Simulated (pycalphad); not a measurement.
## Effect of Al content in Zr-Al

CALPHAD calculation (pycalphad, COST 507 light-alloy database (1999)), 1 atm. These are 1990s assessments: newer ones move some temperatures and phases. Phase fractions are per mole of atoms. Kinetics are ignored, which matters at the lower temperatures.

### Question
One of these alloys has its liquidus at 2113 K, its solidus at 2076 K, and holds hcp 1.00 at 1100 K. Which?
A) Zr-1.61Al (at.%)
B) Zr-1.21Al (at.%)
C) Zr-3.22Al (at.%)
D) Zr-4.83Al (at.%)

### Answer
B, Zr-1.21Al (at.%). The others: Zr-1.61Al (at.%), liquidus 2108, solidus 2060; Zr-3.22Al (at.%), liquidus 2088, solidus 2000; Zr-4.83Al (at.%), liquidus 2067, solidus 1952
